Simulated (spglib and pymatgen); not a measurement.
## Li5Mg: a form to analyse

This cell was written in a non-standard basis with a shifted origin.

```
Li5Mg
1.0
   -5.59247    -1.75757    -0.65988
    1.49350    -7.85868     1.19144
    5.30673    -6.66690     4.27235
Li Mg
5 1
Direct
  0.93524   0.75616   0.81828
  0.15636   0.59280   0.53940
  0.82215   0.59543   0.20519
  0.48788   0.59824   0.87092
  0.60122   0.75822   0.48426
  0.26929   0.75401   0.15233
```

Problem. Find the space group, the conventional cell and the occupied Wyckoff positions.

Solution. Orthorhombic, point group mm2, Pearson symbol oS12; the primitive cell holds 6 atoms. Sites, in one of the equivalent choices of origin:

Space group Amm2 (No. 38); a = 5.0451 Å, b = 3.0573 Å, c = 15.8836 Å, α = β = γ = 90.00°

| atom | site | symmetry | x | y | z |
|---|---|---|---|---|---|
| Li | 2b | mm2 | 0.5000 | 0.5000 | 0.4981 |
| Li | 2b | mm2 | 0.5000 | 0.5000 | 0.8323 |
| Li | 2b | mm2 | 0.5000 | 0.5000 | 0.1666 |
| Li | 2a | mm2 | 0.0000 | 0.0000 | 0.4454 |
| Li | 2a | mm2 | 0.0000 | 0.0000 | 0.1114 |
| Mg | 2a | mm2 | 0.0000 | 0.0000 | 0.7795 |

The structure is the DFT-relaxed one (GGA, GGA+U or r2SCAN) of Materials Project entry mp-977122. Analysis: spglib and pymatgen, 0.01 Å.
